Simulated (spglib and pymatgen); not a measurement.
```
CELL_PARAMETERS angstrom
      0.00000     4.85626     4.85626
      4.85626     0.00000     4.85626
      4.85626     4.85626     0.00000
ATOMIC_POSITIONS crystal
  Al 0.00000 0.00000 0.00000
  V  0.60562 0.18314 0.60562
  V  0.60562 0.60562 0.18314
  V  0.60562 0.60562 0.60562
  V  0.18314 0.60562 0.60562
  S  0.37068 0.88796 0.37068
  S  0.37068 0.37068 0.88796
  S  0.37068 0.37068 0.37068
  S  0.88796 0.37068 0.37068
  S  0.86460 0.40620 0.86460
  S  0.86460 0.86460 0.40620
  S  0.86460 0.86460 0.86460
  S  0.40620 0.86460 0.86460
```

Problem. Give the reciprocal lattice vectors (with 2π) and the volume of the Brillouin zone.

Solution. rows in 1/Å:
```
-0.6469   0.6469   0.6469
 0.6469  -0.6469   0.6469
 0.6469   0.6469  -0.6469
```

Zone volume 1.083 Å⁻³.

Problem. How many irreducible k-points remain of a Γ-centred 6×6×6 mesh, with time reversal?

Solution. 16 of 216.

Problem. Give a standard band path and its points in this reciprocal basis.

Solution. Several could match; the one computed here: the path of Hinuma et al. (seekpath, lattice type cF2): Γ–X, X–U, K–Γ, Γ–L, L–W, W–X.

| point | k1 | k2 | k3 |
|---|---|---|---|
| Γ | 0.0000 | 0.0000 | 0.0000 |
| X | 0.5000 | 0.0000 | 0.5000 |
| U | 0.6250 | 0.2500 | 0.6250 |
| K | 0.3750 | 0.3750 | 0.7500 |
| L | 0.5000 | 0.5000 | 0.5000 |
| W | 0.5000 | 0.2500 | 0.7500 |

Structure: Materials Project mp-1103718, relaxed with DFT. Worked out with spglib and pymatgen to 0.01 Å.
